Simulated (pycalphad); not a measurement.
Computed with pycalphad from the COST 507 light-alloy database (1999), at 1 atm. These are 1990s assessments: newer ones move some temperatures and phases. Diffusion is slow at the low end, where real alloys seldom reach equilibrium.

Molar enthalpy of Ni-6.75Cu (at.%) in equilibrium (SER reference):

```tsv
T (K)	H (kJ/mol)	phases
1900	72.34	liquid
1825	69.17	liquid
1750	65.99	liquid
1725	64.93	liquid
1700	46.54	fcc
1675	45.60	fcc
1600	42.78	fcc
1525	40.02	fcc
1450	37.31	fcc
1375	34.65	fcc
1300	32.05	fcc
1225	29.50	fcc
1150	26.99	fcc
1075	24.54	fcc
1000	22.13	fcc
925	19.78	fcc
850	17.47	fcc
775	15.19	fcc
700	12.95	fcc
625	10.70	fcc
550	8.28	fcc
```

Cooling from 1725 K to 1700 K, across the freezing range, releases 18.4 kJ/mol, or 312 J/g. The slope is 42 J/(mol K) in the liquid and 38 J/(mol K) just below the solidus, where it includes any heat of precipitation. Liquidus 1708 K, solidus 1702 K. Changes were sought between steps of 25 K, so a narrower field can be missed.
